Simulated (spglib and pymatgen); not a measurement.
Simulated powder pattern, Fe Kα, λ = 1.93735 Å (kinematic, ideal powder, no thermal factors, no anomalous dispersion; the 14 strongest lines at most, above 1 %, up to 2θ = 90°):

```
2θ (°)  I/Imax (%)
------  ----------
26.41          9.4
38.17           59
45.59          100
53.82           93
54.36           27
54.72           59
67.25           10
67.57           15
75.57           15
77.50           14
81.68          1.2
83.56          1.1
86.50          4.5
89.85           14
```

Q: Pick the candidate that matches the pattern.
A) WO3, Pm-3m (No. 221), a = b = c = 3.8062 Å, α = β = γ = 90.00°
B) WO3, P4/nmm, origin choice 1 (No. 129), a = b = 5.3250 Å, c = 3.9445 Å, α = β = γ = 90.00°
C) BW, Cmcm (No. 63), a = 3.1618 Å, b = 8.4822 Å, c = 3.0951 Å, α = β = γ = 90.00°
D) B2W, P6₃/mmc (No. 194), a = b = 3.0151 Å, c = 13.9567 Å, α = β = 90.00°, γ = 120.00°

A: C, BW, Cmcm (No. 63), a = 3.1618 Å, b = 8.4822 Å, c = 3.0951 Å, α = β = γ = 90.00°

Other candidates: B2W, DFT-relaxed, Materials Project mp-569803; WO3, DFT-relaxed, Materials Project mp-19443; WO3, DFT-relaxed, Materials Project mp-19390.

Structure: Materials Project mp-1008487, relaxed with DFT. Analysis: spglib and pymatgen, 0.01 Å.
